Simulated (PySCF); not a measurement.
Gas-phase reaction: SnF₃ + 2 I₂ → SnI₄ + 3 F

Method: PySCF energies plus ideal-gas RRHO corrections (1 bar). † marks an energy on the PBE0/def2-TZVP geometry and frequencies; other levels use their own. MP2 freezes the core. Open shells (unrestricted): SnF₃ (multiplicity 2), F (multiplicity 2); the rest are closed-shell singlets. Spin-orbit splitting is ignored; it lowers the true energy and changes the entropy of F. I, Sn: scalar-relativistic def2 core potential, no spin-orbit coupling. SnF₃: computed as isolated molecules; such fragments, hydroxides, amides, oligomers or adducts are transient or little studied in the gas. MP2 isn't extrapolated to the basis-set limit.

LDA/def2-TZVP† gives ΔH°(298 K) = 916 kJ.

### Question
What do MP2/def2-TZVPP†, PBE0/def2-TZVP, PBE0/def2-QZVP† give?

### Answer
MP2/def2-TZVPP†: 677 kJ; PBE0/def2-TZVP: 666 kJ; PBE0/def2-QZVP†: 682 kJ. For scale, ΔH°(298 K) is 916 kJ at this level, 686 kJ at ωB97M-V/def2-TZVP†, and runs from 316 to 916 kJ over the 16 levels computed.
